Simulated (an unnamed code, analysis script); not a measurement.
# Easy axis and orbital moments of 1 ML Ni on Ta(001), 1 substrate layer

Aim: the energy of 1 ML Ni on Ta(001), 1 substrate layer against the direction of its moments, and how it hangs on mesh and method.

Calculated with the unnamed code; PBE, PAW set soft_1.

**1. Starting point**

The cell holds 2 atoms: 1 Ta and 1 Ni. Cell: a = 3.303 Å, b = 3.303 Å, c = 15.294 Å, α = 90.0°, β = 90.0°, γ = 90.0°. Pseudomorphic film on a typed substrate lattice, hard-sphere layer spacings, 14 Å of vacuum. Vacuum lies along c.

**2. Two spin channels first**

A collinear run comes first: it shows whether moments survive, and how large they are.

Input file input.yaml:

```yaml
crystal:
  lattice:
    - [3.30256, 0.0, 0.0]
    - [0.0, 3.30256, 0.0]
    - [0.0, 0.0, 15.294495]
  atoms:
    - { symbol: Ta, position: [0.0, 0.0, 0.457681] }
    - { symbol: Ni, position: [0.5, 0.5, 0.542319], spin: 1.0 }
magnetization:
  spin_polarized: true
kpoints:
  mp_grid: { grid: [6, 6, 1] }
hamiltonian:
  xc: pbe
  pseudopotentials: { kind: paw, paw: { folder: soft_1 } }
scf:
  occupations: { method: fermi_dirac, width: 0.1 }
  max_iter: 120
  convergence: { dr2_threshold: 1.0e-08 }
  lower_state_search: "off"
```

Run with:

```
> dft run input.yaml --threads 4 --pin off --max-ram 8192MiB --backend cpu --events-out ev --progress --plain --runs-dir out
```

Numbers of over 12 decimals in the logs are rounded to 6 here.

The program printed:

```text
Engine: dft, x86_64-unknown-linux-gnu
Pseudopotentials: kind: paw
Pseudopotential: Ta, paw, valence charge 13, recommended cutoff 420 eV (normal), soft_1/Ta.paw
Pseudopotential: Ni, paw, valence charge 18, recommended cutoff 420 eV (normal), soft_1/Ni.paw
Functional definition: PBE
  parameter kappa = 0.804
  parameter beta = 0.066725
  exchange = pbe_x(kappa = kappa, mu = beta*pi^2/3)
  correlation = pbe_c(beta = beta)
Crystal: 2 atoms, lattice volume = 166.816 Å³
Basis set: ecut = 420 eV, 3259 PW (Γ)
Bands: 20, of which v1, the nominal top of the filled ones, is band 16 counted from 1 (15 counted from 0)
Symmetry: 8 space group operations
Space group: P4mm (ITA 99), of the structure as read, at distance tolerance 5.5e-5 Å
Magnetic group: BNS 99.163 (UNI 823), of the structure as read, at distance tolerance 5.5e-5 Å
k-points: 10 of 36
Non-local potential: Ta, projectors of the file, l = 0: 3, l = 1: 2, l = 2: 2, l = 3: 1
Non-local potential: Ni, projectors of the file, l = 0: 3, l = 1: 2, l = 2: 3, l = 3: 1
PAW form: soft (Blöchl's): semilocal exchange-correlation on the pseudo side does not see the compensation charge
PAW one-centre angular grid: Ta, 590 points (default); XC on 64 Gauss nodes
PAW one-centre angular grid: Ni, 590 points (default); XC on 64 Gauss nodes
Initial density: superposition of atomic densities (neutral atoms: chi_scale 0, normalization atom)
Starting moments: Σ|m| = 1 μB on 1 of 2 sites
Initial wavefunctions: pseudopotential atomic-orbital guess
Functional: x = pbe(κ = 0.804, μ = 0.219515), c = pbe(β = 0.066725)
SCF iter   1: F=—  HF=-15772.802016 eV  |F-HF|=—  |Δ(HF+E_count)|=         —  Δρ=8.57e-2 (↑2.81e-2 ↓8.57e-2)  dr2=3.16e1  dr2_m=1.44e0  M=0.213 μB ∫|m|=0.226 μB  β_m=0.30  ethr=3.10e-3  ⟨swp⟩=6.9  Hψ=2000  notcnv=0
preconditioner: auto → LDOS  [metal: Δε(μ)=0.158 eV  Ē_g=5.397 eV  σ=0.100 eV  W_gap=0.33  n_scr=22 (ndim 8)  ℏωp=11.1 eV  f_vac=0.645  D(μ)=2.52/eV (n_scr^D=8)]
spin=Collinear: LDOS preconditioning applied to the charge; magnetization (m = ρ↑ − ρ↓) channel mixes plain (no charge-response kernel on spin).
SCF iter   2: F=—  HF=-15770.296555 eV  |F-HF|=—  |Δ(HF+E_count)|=    2.51e0  Δρ=4.09e-2 (↑1.35e-2 ↓4.09e-2)  dr2=1.12e1  dr2_m=4.75e-1  M=0.344 μB ∫|m|=0.363 μB  β_m=0.30  ethr=3.10e-3  ⟨swp⟩=3.1  Hψ=864  notcnv=0
SCF iter   3: F=—  HF=-15769.358540 eV  |F-HF|=—  |Δ(HF+E_count)|=   9.38e-1  Δρ=2.10e-2 (↑2.10e-2 ↓1.17e-2)  dr2=1.23e0  dr2_m=5.05e-2  M=0.519 μB ∫|m|=0.542 μB  β_m=0.30  ethr=3.10e-3  ⟨swp⟩=2.9  Hψ=817  notcnv=0
SCF iter   4: F=—  HF=-15769.536071 eV  |F-HF|=—  |Δ(HF+E_count)|=   1.78e-1  Δρ=2.85e-2 (↑9.82e-3 ↓2.85e-2)  dr2=3.27e0  dr2_m=1.50e-1  M=0.408 μB ∫|m|=0.425 μB  β_m=0.30  ethr=3.10e-3  ⟨swp⟩=2.0  Hψ=725  notcnv=0
SCF iter   5: F=—  HF=-15769.397774 eV  |F-HF|=—  |Δ(HF+E_count)|=   1.38e-1  Δρ=1.22e-2 (↑1.22e-2 ↓8.30e-3)  dr2=9.69e-1  dr2_m=9.43e-3  M=0.546 μB ∫|m|=0.566 μB  β_m=1.00  ethr=3.10e-3  ⟨swp⟩=2.2  Hψ=606  notcnv=0
SCF iter   6: F=—  HF=-15769.418609 eV  |F-HF|=—  |Δ(HF+E_count)|=   2.08e-2  Δρ=6.68e-3 (↑6.37e-3 ↓6.68e-3)  dr2=4.33e-1  dr2_m=1.25e-3  M=0.641 μB ∫|m|=0.662 μB  β_m=1.00  ethr=3.10e-3  ⟨swp⟩=1.7  Hψ=535  notcnv=0
SCF iter   7: F=—  HF=-15769.415414 eV  |F-HF|=—  |Δ(HF+E_count)|=   3.19e-3  Δρ=2.71e-3 (↑8.56e-4 ↓2.71e-3)  dr2=1.29e-2  dr2_m=3.78e-3  M=0.707 μB ∫|m|=0.722 μB  β_m=0.30  ethr=1.40e-3  ⟨swp⟩=1.9  Hψ=437  notcnv=0
SCF iter   8: F=—  HF=-15769.417539 eV  |F-HF|=—  |Δ(HF+E_count)|=   2.13e-3  Δρ=2.68e-3 (↑7.54e-4 ↓2.68e-3)  dr2=1.32e-2  dr2_m=3.38e-3  M=0.733 μB ∫|m|=0.746 μB  β_m=0.30  ethr=4.17e-5  ⟨swp⟩=1.1  Hψ=431  notcnv=0
SCF iter   9: F=—  HF=-15769.420131 eV  |F-HF|=—  |Δ(HF+E_count)|=   2.59e-3  Δρ=1.28e-3 (↑1.28e-3 ↓1.01e-3)  dr2=6.93e-4  dr2_m=1.95e-3  M=0.768 μB ∫|m|=0.780 μB  β_m=0.30  ethr=4.17e-5  ⟨swp⟩=1.0  Hψ=400  notcnv=0
SCF iter  10: F=—  HF=-15769.421613 eV  |F-HF|=—  |Δ(HF+E_count)|=   1.48e-3  Δρ=1.19e-3 (↑1.19e-3 ↓9.74e-4)  dr2=2.07e-4  dr2_m=1.76e-3  M=0.801 μB ∫|m|=0.812 μB  β_m=0.30  ethr=2.24e-6  ⟨swp⟩=2.0  Hψ=536  notcnv=0
[...]
spin-set hold released at iteration 10 (site moments contracting): the magnetisation degrees of freedom join the quasi-Newton model from the next iteration; the mixer history was flushed
[...]
SCF iter  19: F=—  HF=-15769.457622 eV  |F-HF|=—  |Δ(HF+E_count)|=   8.28e-3  Δρ=4.68e-4 (↑4.68e-4 ↓3.88e-4)  dr2=1.15e-3  dr2_m=1.46e-4  M=1.886 μB ∫|m|=1.894 μB  β_m=1.00  ethr=3.72e-7  ⟨swp⟩=3.7  Hψ=1125  notcnv=0
SCF iter  20: F=—  HF=-15769.455704 eV  |F-HF|=—  |Δ(HF+E_count)|=   1.92e-3  Δρ=6.01e-4 (↑6.01e-4 ↓5.81e-4)  dr2=1.64e-3  dr2_m=3.63e-4  M=1.691 μB ∫|m|=1.698 μB  β_m=0.84  ethr=3.72e-7  ⟨swp⟩=3.0  Hψ=939  notcnv=0
SCF iter  21: F=—  HF=-15769.457365 eV  |F-HF|=—  |Δ(HF+E_count)|=   1.66e-3  Δρ=3.54e-4 (↑3.54e-4 ↓3.32e-4)  dr2=7.17e-4  dr2_m=8.16e-5  M=1.783 μB ∫|m|=1.791 μB  β_m=0.84  ethr=3.72e-7  ⟨swp⟩=2.6  Hψ=800  notcnv=0
SCF iter  22: F=—  HF=-15769.457008 eV  |F-HF|=—  |Δ(HF+E_count)|=   3.57e-4  Δρ=3.89e-4 (↑3.54e-4 ↓3.89e-4)  dr2=5.55e-4  dr2_m=1.76e-4  M=1.758 μB ∫|m|=1.765 μB  β_m=0.59  ethr=3.72e-7  ⟨swp⟩=2.0  Hψ=615  notcnv=0
SCF iter  23: F=—  HF=-15769.457788 eV  |F-HF|=—  |Δ(HF+E_count)|=   7.80e-4  Δρ=5.03e-5 (↑4.66e-5 ↓5.03e-5)  dr2=1.57e-5  dr2_m=1.66e-6  M=1.845 μB ∫|m|=1.853 μB  β_m=0.68  ethr=3.72e-7  ⟨swp⟩=2.6  Hψ=761  notcnv=0
SCF iter  24: F=—  HF=-15769.457774 eV  |F-HF|=—  |Δ(HF+E_count)|=   1.42e-5  Δρ=9.54e-6 (↑7.47e-6 ↓9.54e-6)  dr2=2.04e-7  dr2_m=6.28e-8  M=1.854 μB ∫|m|=1.862 μB  β_m=0.84  ethr=5.06e-8  ⟨swp⟩=2.0  Hψ=633  notcnv=0
SCF iter  25: F=—  HF=-15769.457790 eV  |F-HF|=—  |Δ(HF+E_count)|=   1.63e-5  Δρ=4.96e-6 (↑2.73e-6 ↓4.96e-6)  dr2=4.11e-8  dr2_m=1.77e-8  M=1.853 μB ∫|m|=1.862 μB  β_m=0.91  ethr=6.60e-10  ⟨swp⟩=2.6  Hψ=797  notcnv=0
SCF iter  26: F=—  HF=-15769.457790 eV  |F-HF|=—  |Δ(HF+E_count)|=   4.18e-8  Δρ=5.72e-6 (↑3.95e-6 ↓5.72e-6)  dr2=1.16e-7  dr2_m=2.33e-9  M=1.854 μB ∫|m|=1.862 μB  β_m=0.80  ethr=1.33e-10  ⟨swp⟩=2.3  Hψ=692  notcnv=0
SCF iter  27: F=—  HF=-15769.457790 eV  |F-HF|=—  |Δ(HF+E_count)|=   1.32e-9  Δρ=1.76e-6 (↑1.40e-6 ↓1.76e-6)  dr2=1.67e-8  dr2_m=1.09e-10  M=1.854 μB ∫|m|=1.862 μB  β_m=0.89  ethr=1.33e-10  ⟨swp⟩=2.0  Hψ=521  notcnv=0
SCF iter  28: F=-15769.457790 eV  HF=-15769.457790 eV  |F-HF|=1.73e-9  |Δ(HF+E_count)|=  2.98e-10  Δρ=6.66e-7 (↑6.66e-7 ↓4.73e-7)  dr2=1.93e-9  dr2_m=5.03e-11  M=1.854 μB ∫|m|=1.862 μB  ethr=3.23e-11  ⟨swp⟩=2.0  Hψ=733  notcnv=0
SCF 1 converged in 28 iterations: F = -15769.457790 eV  dr2 = 1.93e-9
  greatest PAW one-centre occupation: 1.001 electrons in one spin orbital (limit 2), on the Ni atom at site 1 (counted from 0), in its partial waves of l = 1
SCF converged after 28 iterations
Magnetization: 1.8538 μB (16.4269 up, 14.5731 down)
Absolute magnetization: 1.8619 μB (∫|ρ↑−ρ↓|, with the PAW one-centre terms)
Spin contamination: 0.0163 ħ² per cell (⟨S²⟩ above its minimum at these occupations)
Per-site moments (μB) at R_I (Å): [(0.668665, 1.101396), (0.446524, 1.101396)]
Free energy (F): -15769.457790 eV
Harris-Foulkes:  -15769.457790 eV  (|F-HF|=1.73e-9)
Internal energy: -15769.343656 eV  (E = F + TS)
E sigma→0 (E₀):  -15769.400723 eV
Entropy (-TS):   -0.114135 eV (-57.067 meV/atom)
Fermi energy:    -0.243747 eV
--- Per-component energies (eV) ---
  E_band       = -971.025000
  E_kinetic    = 721.309486
  E_local      = -18279.081588  (includes V_loc(G=0)·N_el)
  E_nonlocal   = -126.494652
  E_hartree    = 8894.665777
  E_xc         = -426.823747
  E_vxc        = -369.419560  (∫ρ·V_xc dr)
  E_paw        = -9963.520997  (= ΣΔE_a)
  E_vpaw       = -706.674912  (= ΣTr[D̂ρ^β])
  E_aug_tail   = 0.001010  (compensation charges beyond the density's cutoff)
  E_ewald      = 3410.601056
  E_smearing   = -0.114135  (= −TS)
  E_closure    = -0.000000  (closes the sum)
  Σ components = -15769.457790   (vs F -15769.457790, Δ=0.00e0)
```

It took 2.2 s on 4 threads of AMD EPYC 9B45 (Zen 5), shared host; peak memory 0.45 GiB; 5.8 s of CPU time.

Spin moment in the atom's sphere by atom:

| atom | spin moment in the atom's sphere (μB) |
| --- | --- |
| Ta1 | 0.669 |
| Ni2 | 0.447 |

Tables count atoms from 1; parts of the log count from 0.

The run ends ferromagnetic, with a net moment of 1.85 μB a cell. Only this order was typed.

**3. Mesh refined**

Levels at the Fermi energy are partly filled, so moments and energy differences can hang on the k-mesh, and the state is solved again on a denser one.

input.yaml, the sections that differ from step 2:

```yaml
crystal:
  lattice:
    - [3.30256, 0.0, 0.0]
    - [0.0, 3.30256, 0.0]
    - [0.0, 0.0, 15.294495]
  atoms:
    - { symbol: Ta, position: [0.0, 0.0, 0.457681], spin: 0.67 }
    - { symbol: Ni, position: [0.5, 0.5, 0.542319], spin: 0.45 }
kpoints:
  mp_grid: { grid: [16, 16, 1] }
basis:
  ecutwfc: 420.0
checkpoint:
  read: start
  write: ck
  compress: false
  write_wavefunctions: false
  write_every: 100000
# magnetization, hamiltonian, scf: as in step 2
```

The program printed:

```text
[...]
SCF converged after 9 iterations
Magnetization: 1.7777 μB (16.3889 up, 14.6111 down)
Absolute magnetization: 1.7860 μB (∫|ρ↑−ρ↓|, with the PAW one-centre terms)
[...]
Per-site moments (μB) at R_I (Å): [(0.633699, 1.101396), (0.431629, 1.101396)]
Free energy (F): -15769.455311 eV
[...]
Internal energy: -15769.337293 eV  (E = F + TS)
E sigma→0 (E₀):  -15769.396302 eV
Entropy (-TS):   -0.118018 eV (-59.009 meV/atom)
Fermi energy:    -0.260765 eV
[...]
```

It took 2.1 s on 4 threads; peak memory 0.61 GiB; 8 s of CPU time.

Spin moment in the atom's sphere by atom:

| atom | spin moment in the atom's sphere (μB) |
| --- | --- |
| Ta1 | 0.634 |
| Ni2 | 0.432 |

The run ends ferromagnetic, with a net moment of 1.78 μB a cell, against 1.85 μB on the first mesh.

The folder named start holds the saved collinear state.

**4. Moments along the normal, mesh 11×11×1**

Spin–orbit coupling ties the moments to the lattice. One self-consistent run is made for each direction, alike in all else, and the energies are subtracted.

input.yaml, the sections that differ from step 3:

```yaml
crystal:
  lattice:
    - [3.30256, 0.0, 0.0]
    - [0.0, 3.30256, 0.0]
    - [0.0, 0.0, 15.294495]
  atoms:
    - { symbol: Ta, position: [0.0, 0.0, 0.457681], spin: 0.63, spin_axis: [0.0, 0.0, 1.0] }
    - { symbol: Ni, position: [0.5, 0.5, 0.542319], spin: 0.43, spin_axis: [0.0, 0.0, 1.0] }
kpoints:
  mp_grid: { grid: [11, 11, 1] }
hamiltonian:
  xc: pbe
  noncollinear_xc: locally_collinear
  pseudopotentials: { kind: paw_fr, paw: { folder: soft_1 } }
magnetization:
  noncollinear: true
  spin_orbit: true
output:
  hubbard: { sites: [{ species: Ni, l: d }, { species: Ta, l: d }] }
# scf, basis: as in step 3
# checkpoint: removed
```

Run with:

```
> dft run input.yaml --threads 1 --pin off --max-ram 2048MiB --backend cpu --events-out ev --progress --plain --runs-dir out
```

The program printed:

```text
[...]
Crystal: 2 atoms, lattice volume = 166.816 Å³
Basis set: ecut = 420 eV, 3259 PW (Γ)
Bands: 40, of which v1, the nominal top of the filled ones, is band 31 counted from 1 (30 counted from 0)
Symmetry: 4 space group operations + 4 with time reversal
[...]
k-points: 21 of 121 (time reversal used)
Projection manifold: j_resolved (fully-relativistic pseudo-atomic orbitals)
[...]
Starting moments: Σ|m| = 1.06 μB on 2 of 2 sites
[...]
SCF iter   1: F=—  HF=-15795.838670 eV  |F-HF|=—  |Δ(HF+E_count)|=         —  Δρ=1.13e-1  dr2=3.20e1  dr2_m=3.46e-1  ethr=3.10e-3  |M|=3.39e-1 ∫|m|=3.41e-1 μB  |m|>n=1.3e-1 m-floor=0.0e0 τ_xc=0.0e0  β_m=0.30  ⟨swp⟩=10.2  Hψ=4819  notcnv=0
[...]
SCF iter  36: F=-15792.354994 eV  HF=-15792.354993 eV  |F-HF|=7.44e-7  |Δ(HF+E_count)|=   9.38e-8  Δρ=2.18e-6  dr2=7.96e-9  dr2_m=1.18e-9  ethr=1.00e-12  |M|=1.69e0 ∫|m|=1.71e0 μB  |m|>n=3.1e-2 m-floor=0.0e0 τ_xc=1.7e-18  ⟨swp⟩=1.0  Hψ=2691  notcnv=0
SCF 1 converged in 36 iterations: F = -15792.354994 eV  dr2 = 7.96e-9
[...]
SCF converged after 36 iterations
Stability not checked: this state was not tested for a lower state beside it, because this non-collinear magnet's GGA is evaluated by the locally collinear projection, under which the energy is not smooth in the magnetisation (locally_collinear_gga; see scf.lower_state_search)
Magnetization: |M| = 1.6941 μB,  M = (-0.0000, +0.0000, +1.6941) μB
Absolute magnetization: 1.7063 μB (∫|m|, with the PAW one-centre terms)
  site 0: m = (-0.0000, +0.0000, +0.5926) μB, |m| = 0.5926 μB  (R = 1.10 Å)
  site 1: m = (-0.0000, -0.0000, +0.4221) μB, |m| = 0.4221 μB  (R = 1.10 Å)
Free energy (F): -15792.354994 eV
[...]
Internal energy: -15792.237332 eV  (E = F + TS)
E sigma→0 (E₀):  -15792.296163 eV
Entropy (-TS):   -0.117662 eV (-58.831 meV/atom)
Fermi energy:    -0.268953 eV
[...]
--- Band table (eV; the first three rows and the last of 21) ---
  k-point 0: bands = [... 27 lower, -1.5306, -1.1355, -0.8142, -0.7666, -0.5440, -0.0305, 0.1521, 0.9273, ... 5 higher]
  k-point 1: bands = [... 27 lower, -1.5410, -1.0617, -0.8393, -0.7173, -0.4570, -0.0127, 0.1340, 0.9461, ... 5 higher]
  k-point 2: bands = [... 27 lower, -1.5779, -1.0635, -0.7021, -0.5700, -0.2609, -0.0165, 0.1930, 1.0113, ... 5 higher]
  k-point 20: bands = [... 27 lower, -1.1051, -1.0433, -0.9356, -0.5220, -0.4076, 0.6054, 1.3576, 1.5608, ... 5 higher]
--- Occupation matrices: 2 shells (Löwdin-built; ε = 2.00e-2, provisional) ---
  Ta0 d_5D: site group C4v (4mm)
  Ta0 d_5D spinor Tr n = 3.7895  λ = 0.166 0.252 0.258 0.266 0.343 0.407 0.490 0.498 0.546 0.564  [z2 0.98 E1/2(1.00) | 3× x2-y2 0.32 E3/2(0.67) | xy 0.90 E3/2(1.00) | xy 0.87 E3/2(1.00) | 2× z2 0.42 E1/2(0.50) | 2× x2-y2 0.44 E1/2(0.50)]
  Ni1 d_3D: site group C4v (4mm)
  Ni1 d_3D spinor Tr n = 8.8262  λ = 0.793 0.796 0.861 0.873 0.883 0.893 0.903 0.906 0.943 0.975  [2× x2-y2 0.48 E1/2(0.50) | 6× xy 0.33 E3/2(0.67) | x2-y2 0.99 E3/2(1.00) | z2 1.00 E1/2(1.00)]
  Tr n, λ and their labels are of the run-group-symmetrised matrices; stabiliser: 8 of 16 elements of G0×{1,Θ} (closed), max defect 3.5e-15 at τ = 4.2e-3
```

Wall time 40 s (1 thread); peak memory 0.76 GiB.

It ends ferromagnetic, with 0.593 μB on the largest site. The orbital moment of Ta no. 1 has a size of 0.12 μB.

Orbital moment of the d or f shell by atom:

| atom | x (μB) | y (μB) | z (μB) | size |
| --- | --- | --- | --- | --- |
| Ta1 | 0.000 | 0.000 | -0.124 | 0.124 |
| Ni2 | 0.000 | 0.000 | 0.054 | 0.054 |

**5. Moments in plane, along a, mesh 11×11×1**

input.yaml, the sections that differ from step 4:

```yaml
crystal:
  lattice:
    - [3.30256, 0.0, 0.0]
    - [0.0, 3.30256, 0.0]
    - [0.0, 0.0, 15.294495]
  atoms:
    - { symbol: Ta, position: [0.0, 0.0, 0.457681], spin: 0.63, spin_axis: [1.0, 0.0, 0.0] }
    - { symbol: Ni, position: [0.5, 0.5, 0.542319], spin: 0.43, spin_axis: [1.0, 0.0, 0.0] }
# kpoints, hamiltonian, scf, basis, magnetization, output: as in step 4
```

The program printed:

```text
[...]
Crystal: 2 atoms, lattice volume = 166.816 Å³
Basis set: ecut = 420 eV, 3259 PW (Γ)
Bands: 40, of which v1, the nominal top of the filled ones, is band 31 counted from 1 (30 counted from 0)
Symmetry: 2 space group operations + 2 with time reversal
[...]
k-points: 66 of 121
Projection manifold: j_resolved (fully-relativistic pseudo-atomic orbitals)
[...]
k-point 2: bands = [... 27 lower, -1.5831, -1.0093, -0.6469, -0.5881, -0.3041, -0.1072, 0.1877, 0.9549, ... 5 higher]
  k-point 65: bands = [... 27 lower, -1.3788, -1.1513, -0.6521, -0.6356, 0.0087, 0.2015, 0.6123, 1.1234, ... 5 higher]
--- Occupation matrices: 2 shells (Löwdin-built; ε = 2.00e-2, provisional) ---
  Ta0 d_5D: site group C4v (4mm)
[...]
Ni1 d_3D: site group C4v (4mm)
[...]
[key lines of the parts left out:]
SCF converged after 32 iterations
Magnetization: |M| = 1.6967 μB,  M = (+1.6967, +0.0000, -0.0000) μB
Free energy (F): -15792.355589 eV
Fermi energy:    -0.273163 eV
```

It took 88 s on 1 thread; peak memory 1.1 GiB.

It ends ferromagnetic, with 0.595 μB on the largest site, -0.595 meV from the first direction. The orbital moment of Ta no. 1 has a size of 0.19 μB.

Between step 4 and this run (direction in plane, along a) the value for the largest orbital moment of the d or f shell moves from 0.124 μB to 0.188 μB (+52 %).

**6. Moments in plane, across a, mesh 11×11×1**

input.yaml, the sections that differ from step 5:

```yaml
crystal:
  lattice:
    - [3.30256, 0.0, 0.0]
    - [0.0, 3.30256, 0.0]
    - [0.0, 0.0, 15.294495]
  atoms:
    - { symbol: Ta, position: [0.0, 0.0, 0.457681], spin: 0.63, spin_axis: [0.0, 1.0, 0.0] }
    - { symbol: Ni, position: [0.5, 0.5, 0.542319], spin: 0.43, spin_axis: [0.0, 1.0, 0.0] }
# kpoints, hamiltonian, scf, basis, magnetization, output: as in step 5
```

The program printed:

```text
[...]
Crystal: 2 atoms, lattice volume = 166.816 Å³
Basis set: ecut = 420 eV, 3259 PW (Γ)
Bands: 40, of which v1, the nominal top of the filled ones, is band 31 counted from 1 (30 counted from 0)
Symmetry: 2 space group operations + 2 with time reversal
[...]
k-points: 66 of 121
Projection manifold: j_resolved (fully-relativistic pseudo-atomic orbitals)
[...]
k-point 2: bands = [... 27 lower, -1.6004, -1.0671, -0.7083, -0.5737, -0.2650, -0.0153, 0.1892, 1.0137, ... 5 higher]
  k-point 65: bands = [... 27 lower, -1.3818, -1.1615, -0.6677, -0.6066, -0.0865, 0.1669, 0.7496, 1.1186, ... 5 higher]
--- Occupation matrices: 2 shells (Löwdin-built; ε = 2.00e-2, provisional) ---
  Ta0 d_5D: site group C4v (4mm)
[...]
Ni1 d_3D: site group C4v (4mm)
[...]
[key lines of the parts left out:]
SCF converged after 33 iterations
Magnetization: |M| = 1.6968 μB,  M = (-0.0000, +1.6968, -0.0000) μB
Free energy (F): -15792.355589 eV
Fermi energy:    -0.273153 eV
```

The job ended after 89 s (1 thread; peak memory 1.1 GiB).

It ends ferromagnetic, with 0.595 μB on the largest site, -0.595 meV from the first direction. The orbital moment of Ta no. 1 has a size of 0.19 μB.

Between step 4 and this run (direction in plane, across a) the value for the largest orbital moment of the d or f shell moves from 0.124 μB to 0.188 μB (+52 %).

**7. Moments along the normal, mesh 16×16×1**

The anisotropy is a small difference of large sums over k, so the mesh is changed to 16×16×1.

input.yaml, the sections that differ from step 6:

```yaml
crystal:
  lattice:
    - [3.30256, 0.0, 0.0]
    - [0.0, 3.30256, 0.0]
    - [0.0, 0.0, 15.294495]
  atoms:
    - { symbol: Ta, position: [0.0, 0.0, 0.457681], spin: 0.63, spin_axis: [0.0, 0.0, 1.0] }
    - { symbol: Ni, position: [0.5, 0.5, 0.542319], spin: 0.43, spin_axis: [0.0, 0.0, 1.0] }
kpoints:
  mp_grid: { grid: [16, 16, 1] }
# hamiltonian, scf, basis, magnetization, output: as in step 6
```

The program printed:

```text
[...]
Crystal: 2 atoms, lattice volume = 166.816 Å³
Basis set: ecut = 420 eV, 3259 PW (Γ)
Bands: 40, of which v1, the nominal top of the filled ones, is band 31 counted from 1 (30 counted from 0)
Symmetry: 4 space group operations + 4 with time reversal
[...]
k-points: 45 of 256 (time reversal used)
Projection manifold: j_resolved (fully-relativistic pseudo-atomic orbitals)
[...]
k-point 2: bands = [... 27 lower, -1.5532, -1.0347, -0.8278, -0.6676, -0.3890, -0.0196, 0.1398, 0.9628, ... 5 higher]
  k-point 44: bands = [... 27 lower, -1.0215, -1.0168, -0.9739, -0.6078, -0.4900, 0.6802, 1.4667, 1.7207, ... 5 higher]
--- Occupation matrices: 2 shells (Löwdin-built; ε = 2.00e-2, provisional) ---
  Ta0 d_5D: site group C4v (4mm)
[...]
Ni1 d_3D: site group C4v (4mm)
[...]
[key lines of the parts left out:]
SCF converged after 49 iterations
Magnetization: |M| = 1.6835 μB,  M = (-0.0000, -0.0000, +1.6835) μB
Free energy (F): -15792.354412 eV
Fermi energy:    -0.270700 eV
```

It took 1.8 min on 1 thread; peak memory 0.95 GiB.

It ends ferromagnetic, with 0.589 μB on the largest site. The orbital moment of Ta no. 1 has a size of 0.12 μB.

[end of part 1 of 2]

[Logs and program files are shortened in this print: banners, set-up blocks, solver, clock and traceback lines can be left out without a mark of their own.]

[Logs are printed without paths, hosts, clocks, repeated set-up lines and the standing remarks that a program may print on its own settings, such as how far it seeks lower states.]

[Hosts, paths, dates, database ids (printed as entryN), source tags and the programs' standing remarks are cut or masked in the printed files.]
